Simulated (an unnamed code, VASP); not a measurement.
# ReBrF (2H ReFBr monolayer): VASP beside the unnamed code

Aim: how closely do two programs agree when they are given the same cell, functional and k mesh? Of the first pair: The structure shown is the end of the unnamed-code relaxation below.

Main program and level: unnamed code; plane waves, with VASP 6.6.1 beside it; PBE, DFT+U.

**1. Set-up**

The cell holds 3 atoms: 1 Re, 1 F and 1 Br. Its edges and angles: a = 2.960 Å, b = 2.960 Å, c = 16.010 Å, α = 90.0°, β = 90.0°, γ = 120.0°. As first built, before any earlier steps moved the atoms or strained the cell (in the runner's words): own sheet built from covalent radii; start for a relaxation. Vacuum lies along c.

**2. The unnamed code: relaxation, PBE, DFT+U**

The unnamed code runs on its default PAW (the set named soft_2) files.

This run makes the geometry at which the two programs are then compared.

input.yaml reads:

```yaml
crystal:
  lattice:
    - [2.962146234, 0.0, 0.0]
    - [-1.481073117, 2.5652938884, 0.0]
    - [0.0, 0.0, 16.01]
  atoms:
    - { symbol: Re, position: [0.0, 0.0, 0.5101427161], spin: 2.0 }
    - { symbol: F, position: [0.3333333333, 0.6666666667, 0.607729147] }
    - { symbol: Br, position: [0.3333333333, 0.6666666667, 0.3821281369] }
magnetization:
  spin_polarized: true
kpoints:
  mp_grid: { grid: [9, 9, 1] }
scf:
  occupations: { method: fermi_dirac, width: 0.05 }
  max_iter: 100
hamiltonian:
  xc: pbe
  hubbard: { sites: [{ species: Re, l: d, u_eff: 0.75 }] }
relax:
  adjacent_minimum: "off"
  f_tol: 0.01
  max_steps: 60
  cell: { fix: [c, alpha, beta] }
```

Started as:

```
$ dft run input.yaml --threads 4 --pin off --max-ram 10240MiB --backend cpu --events-out ev --progress --plain --runs-dir out
```

Numbers of over 12 decimals in the logs are rounded to 6 here.

The program printed:

```text
Re: projections on atomic orbitals take those of the free atom [Kr 4d10 4f14] 5s2 5p6 5d5 6s2, of charge +0.00 (hamiltonian.pseudopotentials.projection_atoms); the dataset's partial waves leave at most 7.1e-5 of an orbital's norm unspanned inside its sphere
F: projections on atomic orbitals take those of the free atom [He] 2s2 2p5, of charge +0.00 (hamiltonian.pseudopotentials.projection_atoms); the dataset's partial waves leave at most 1.6e-8 of an orbital's norm unspanned inside its sphere
Br: projections on atomic orbitals take those of the free atom [Ar 3d10] 4s2 4p5, of charge +0.00 (hamiltonian.pseudopotentials.projection_atoms); the dataset's partial waves leave at most 2.8e-6 of an orbital's norm unspanned inside its sphere
Engine: dft, aarch64-unknown-linux-gnu
Pseudopotentials: kind: paw
Pseudopotential: Re, paw, valence charge 15, recommended cutoff 420 eV (normal), Re.paw
Pseudopotential: F, paw, valence charge 7, recommended cutoff 420 eV (normal), F.paw
Pseudopotential: Br, paw, valence charge 7, recommended cutoff 420 eV (normal), Br.paw
Functional definition: PBE
  parameter kappa = 0.804
  parameter beta = 0.066725
  exchange = pbe_x(kappa = kappa, mu = beta*pi^2/3)
  correlation = pbe_c(beta = beta)
Crystal: 3 atoms, lattice volume = 121.656 Å³
Basis set: ecut = 420 eV, 2345 PW (Γ), exchange–correlation on 40×40×216 points (8 copies of the dense FFT grid, shifted against one another)
Bands: 20, of which v1, the nominal top of the filled ones, is band 15 counted from 1 (14 counted from 0)
Symmetry: 6 space group operations
Space group: P3m1 (ITA 156), of the structure as read, at distance tolerance 5.0e-5 Å
Magnetic group: BNS 156.49 (UNI 1279), of the structure as read, at distance tolerance 5.0e-5 Å
k-points: 12 of 81 (time reversal used)
Non-local potential: Re, projectors of the file, l = 0: 3, l = 1: 2, l = 2: 2, l = 3: 1
Non-local potential: F, projectors of the file, l = 0: 2, l = 1: 2, l = 2: 1
Non-local potential: Br, projectors of the file, l = 0: 2, l = 1: 2, l = 2: 2
PAW form: soft (Blöchl's): semilocal exchange-correlation on the pseudo side does not see the compensation charge
PAW one-centre angular grid: Re, 590 points (default); XC on 64 Gauss nodes
PAW one-centre angular grid: F, 110 points (default); XC on 64 Gauss nodes
PAW one-centre angular grid: Br, 110 points (default); XC on 64 Gauss nodes
Initial density: superposition of atomic densities (neutral atoms: chi_scale 0, normalization atom)
Starting moments: Σ|m| = 2 μB on 1 of 3 sites
Initial wavefunctions: pseudopotential atomic-orbital guess
Functional: x = pbe(κ = 0.804, μ = 0.219515), c = pbe(β = 0.066725)
SCF iter   1: F=—  HF=-14455.858500 eV  |F-HF|=—  |Δ(HF+E_count)|=         —  Δρ=2.66e-2 (↑2.66e-2 ↓2.31e-2)  dr2=5.65e0  dr2_m=5.16e-2  M=1.744 μB ∫|m|=1.809 μB  β_m=0.30  ethr=3.10e-3  ⟨swp⟩=10.0  Hψ=3101  notcnv=0
preconditioner: auto → none  [metal: Δε(μ)=0.056 eV  Ē_g=9.842 eV  σ=0.050 eV  W_gap=0.27  n_scr=10 (ndim 8)  ℏωp=14.7 eV  f_vac=0.586  D(μ)=3.12/eV (n_scr^D=10)  sad-step TF]
SCF iter   2: F=—  HF=-14455.332543 eV  |F-HF|=—  |Δ(HF+E_count)|=   5.26e-1  Δρ=1.28e-2 (↑1.19e-2 ↓1.28e-2)  dr2=1.75e0  dr2_m=4.09e-2  M=1.630 μB ∫|m|=1.689 μB  β_m=0.30  ethr=3.10e-3  ⟨swp⟩=2.0  Hψ=1042  notcnv=0  defer=4
SCF iter   3: F=—  HF=-14455.233831 eV  |F-HF|=—  |Δ(HF+E_count)|=   9.87e-2  Δρ=1.33e-2 (↑1.33e-2 ↓1.09e-2)  dr2=1.09e0  dr2_m=6.42e-2  M=1.343 μB ∫|m|=1.372 μB  β_m=0.30  ethr=3.10e-3  ⟨swp⟩=2.8  Hψ=857  notcnv=0  defer=3
SCF iter   4: F=—  HF=-14455.199521 eV  |F-HF|=—  |Δ(HF+E_count)|=   3.43e-2  Δρ=9.16e-3 (↑5.29e-3 ↓9.16e-3)  dr2=4.60e-1  dr2_m=3.36e-2  M=1.343 μB ∫|m|=1.414 μB  β_m=0.30  ethr=3.10e-3  ⟨swp⟩=2.3  Hψ=765  notcnv=0  defer=5
SCF iter   5: F=—  HF=-14455.180875 eV  |F-HF|=—  |Δ(HF+E_count)|=   1.86e-2  Δρ=5.54e-3 (↑4.97e-3 ↓5.54e-3)  dr2=1.10e-2  dr2_m=2.54e-2  M=1.267 μB ∫|m|=1.327 μB  β_m=0.30  ethr=1.59e-3  ⟨swp⟩=2.1  Hψ=629  notcnv=0  defer=3
SCF iter   6: F=—  HF=-14455.195809 eV  |F-HF|=—  |Δ(HF+E_count)|=   1.49e-2  Δρ=4.46e-3 (↑3.49e-3 ↓4.46e-3)  dr2=3.94e-3  dr2_m=1.72e-2  M=1.223 μB ∫|m|=1.286 μB  β_m=0.30  ethr=3.79e-5  ⟨swp⟩=2.8  Hψ=1117  notcnv=0  defer=2
SCF iter   7: F=—  HF=-14455.204827 eV  |F-HF|=—  |Δ(HF+E_count)|=   9.02e-3  Δρ=3.40e-3 (↑3.25e-3 ↓3.40e-3)  dr2=3.26e-4  dr2_m=1.21e-2  M=1.187 μB ∫|m|=1.250 μB  β_m=0.30  ethr=1.36e-5  ⟨swp⟩=2.4  Hψ=791  notcnv=0  defer=2
SCF iter   8: F=—  HF=-14455.211329 eV  |F-HF|=—  |Δ(HF+E_count)|=   6.50e-3  Δρ=2.87e-3 (↑2.72e-3 ↓2.87e-3)  dr2=1.63e-4  dr2_m=8.59e-3  M=1.154 μB ∫|m|=1.218 μB  β_m=0.30  ethr=1.13e-6  ⟨swp⟩=2.0  Hψ=817  notcnv=0  defer=2
SCF iter   9: F=—  HF=-14455.215783 eV  |F-HF|=—  |Δ(HF+E_count)|=   4.45e-3  Δρ=2.36e-3 (↑2.34e-3 ↓2.36e-3)  dr2=4.22e-5  dr2_m=6.14e-3  M=1.127 μB ∫|m|=1.191 μB  β_m=0.30  ethr=5.63e-7  ⟨swp⟩=2.0  Hψ=816  notcnv=0  defer=2
[...]
SCF 2 converged in 11 iterations: F = -14455.235172 eV  dr2 = 3.67e-9
relax step   2: F+E_penalty+E_count = -14455.23517177 eV  Δ(F+E_penalty+E_count) = -2.749e-4 eV  max|allowed force component| = 4.600e-3 eV/Å  Δτ_max = 0.0017 Å  P = +0.028 GPa  Ω = 121.326 Å³  energy of the carried Pulay correction = +2.454e-4 eV  fix = [c, alpha, beta]  reactions: c -0.018 GPa  (11 SCF iters, dr2 threshold 1.66e-8 eV, accepted)
[...]
relax step   3: F+E_penalty+E_count = -14455.23509682 eV  Δ(F+E_penalty+E_count) = +7.495e-5 eV  max|allowed force component| = 7.491e-4 eV/Å  Δτ_max = 0.0008 Å  P = -0.006 GPa  Ω = 121.455 Å³  energy of the carried Pulay correction = +1.493e-4 eV  fix = [c, alpha, beta]  reactions: c -0.018 GPa  (10 SCF iters, dr2 threshold 6.40e-9 eV, accepted)
[...]
relax step   4: F+E_penalty+E_count = -14455.23501422 eV  Δ(F+E_penalty+E_count) = +8.260e-5 eV  max|allowed force component| = 8.434e-4 eV/Å  Δτ_max = 0.0000 Å  P = -0.009 GPa  Ω = 121.455 Å³  fix = [c, alpha, beta]  reactions: c -0.019 GPa  stress off target by 3.26e-3 GPa on what of the cell is left free  SCF on the basis re-selected at this cell (its energy is not comparable with the rows above)  (8 SCF iters)
basis re-selected at this cell: Δ(F+E_penalty+E_count) = +8.260e-5 eV, ΔP = -0.002 GPa vs the last step (what re-selecting the basis moved, of the pressure what is left beyond the Pulay correction that the steps carried, after the strain that the cell walked since its last selection, with what the two solves' SCF thresholds leave and, on support functions, any second-order correction that the steps lacked; it is no m [...]
SCF converged after 8 iterations
Magnetization: 0.6155 μB (14.8078 up, 14.1922 down)
Absolute magnetization: 0.6606 μB (∫|ρ↑−ρ↓|, with the PAW one-centre terms)
Spin contamination: 0.0173 ħ² per cell (⟨S²⟩ above its minimum at these occupations)
Per-site moments (μB) at R_I (Å): [(0.391866, 0.955384), (0.065665, 0.955384), (-0.016709, 1.100960)]
Free energy (F): -14455.235014 eV
Harris-Foulkes:  -14455.235014 eV  (|F-HF|=2.00e-11)
Internal energy: -14455.210934 eV  (E = F + TS)
E sigma→0 (E₀):  -14455.222974 eV
Entropy (-TS):   -0.024080 eV (-8.027 meV/atom)
Fermi energy:    1.961683 eV
--- Per-component energies (eV) ---
  E_band       = -524.579279
  E_kinetic    = 876.001848
  E_local      = -15264.366431  (includes V_loc(G=0)·N_el)
  E_nonlocal   = 196.596316
  E_hartree    = 7196.479976
  E_xc         = -744.046762
  E_vxc        = -504.836441  (∫ρ·V_xc dr)
  E_hubbard    = 0.841921  (on-site DFT+U / exact-exchange correction)
  E_vhub       = -0.473463  (the Hubbard potential's part of the band-sum identity)
  E_paw        = -11106.505904  (= ΣΔE_a)
  E_vpaw       = -220.462902  (= ΣTr[D̂ρ^β])
  E_aug_tail   = 0.001951  (compensation charges beyond the density's cutoff)
  E_ewald      = 4389.786151
  E_smearing   = -0.024080  (= −TS)
  E_closure    = -0.000000  (closes the sum)
  Σ components = -14455.235014   (vs F -14455.235014, Δ=0.00e0)
--- Forces (eV/Å), atoms counted from 1 ---
  atom   1  Re     0.00000000    -0.00000000     0.00084347
  atom   2  F      0.00000000    -0.00000000    -0.00049837
  atom   3  Br    -0.00000000     0.00000000    -0.00034480
  max |Σ_I F_I| component: 3.06e-7 eV/Å
--- Stress (GPa, compression-positive) ---
       -0.003263       0.000000       0.000000
        0.000000      -0.003263      -0.000000
        0.000000      -0.000000      -0.019281
  P = ⅓ Tr σ = -0.0086 GPa (-0.086 kbar)
Occupation matrices written to <dir>
--- Relaxed structure (3 steps of the walk, 3 accepted, 1 SCFs on fresh bases) ---
  F+E_penalty+E_count = -14455.23501422 eV   max|allowed force component| = 8.434e-4 eV/Å   (the final SCF, on the basis selected at the relaxed cell)
  cell:  # Å, volume = 121.4552 Å³
    - [2.959695, 0.0, 0]
    - [-1.479848, 2.563171, 0]
    - [0, 0, 16.01]
  atoms:
    - { symbol: Re, position: [0, -3.700743415524895e-17, 0.510136] }
    - { symbol: F, position: [0.333333, 0.666667, 0.607789] }
    - { symbol: Br, position: [0.333333, 0.666667, 0.382075] }
```

It took 10 s on 4 threads of Arm Neoverse V2, shared host; peak memory 0.44 GiB.

(Part 1 of 3 ends here.)

[Lines on the potential files, build, host, timing and source positions are cut from VASP's logs without a mark.]

[Logs are printed without paths, hosts, clocks, repeated set-up lines and the standing remarks that a program may print on its own settings, such as how far it seeks lower states.]

[Hosts, paths, dates, database ids (printed as entryN), source tags and the programs' standing remarks are cut or masked in the printed files.]

[VASP runs that did not converge can be left out without a line of their own.]
